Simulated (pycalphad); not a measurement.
Computed with pycalphad from the COST 507 light-alloy database (1999), at 1 atm. The database dates from 1999; later assessments differ in places, in temperatures and in the compounds included. Kinetics are ignored, which matters at the lower temperatures.

How does the equilibrium phase assembly of Zn-20.5Al (wt.%) change on cooling from 850 K to 300 K?


```tsv
T (K)	phases above	phases below
758.5	liquid	fcc + liquid
672.8	fcc + liquid	fcc
570.2	fcc	fcc + hcp (Zn)
```
Changes were sought between steps of 10 K, so a narrower field can be missed.
